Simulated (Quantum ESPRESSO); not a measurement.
Field gradients of Cs2KLuCl6 from the PAW reconstruction of the field gradient on a scalar-relativistic PBE ground state (a modified build of Quantum ESPRESSO, JTH datasets), 25 Ha, k-mesh 4×4×4 through Γ:

```
CELL_PARAMETERS angstrom
      0.00000     5.61882     5.61882
      5.61882     0.00000     5.61882
      5.61882     5.61882     0.00000
ATOMIC_POSITIONS crystal
  K  0.50000 0.50000 0.50000
  Cs 0.75000 0.75000 0.75000
  Cs 0.25000 0.25000 0.25000
  Lu 0.00000 0.00000 0.00000
  Cl 0.76989 0.23011 0.23011
  Cl 0.23011 0.76989 0.76989
  Cl 0.23011 0.76989 0.23011
  Cl 0.76989 0.23011 0.76989
  Cl 0.23011 0.23011 0.76989
  Cl 0.76989 0.76989 0.23011
```
The cell comes from the Materials Project (a computed structure). It is Cs2KLuCl6 in Fm-3m; whether this form has been observed was not checked. Stability against distortions was not tested. Forces on the atoms reach 0.23 eV/Å at this level. The run has no spin polarisation.

Vzz is the sum of three terms, each taken along its main axis: the smooth valence density, the ions (nucleus and frozen core) with the augmentation charges of all other spheres, and the all-electron minus smooth density in the atom's own sphere. The split hangs on the datasets.  Cores are frozen. Against all-electron runs on small test molecules, this scheme's |Vzz| missed by −3 to −9 % on Cl.

| site | smooth valence density | ions and other spheres | own sphere | Vzz (a.u.) |
|---|---|---|---|---|
| Cl (atoms 5, 6, 7, 8, 9, 10) | -0.243 | 0.267 | [?] | [?] |

Question: Complete the blanks.

Answer: 
- Cl (atoms 5, 6, 7, 8, 9, 10), own sphere: 0.392
- Cl (atoms 5, 6, 7, 8, 9, 10), Vzz (a.u.): 0.415
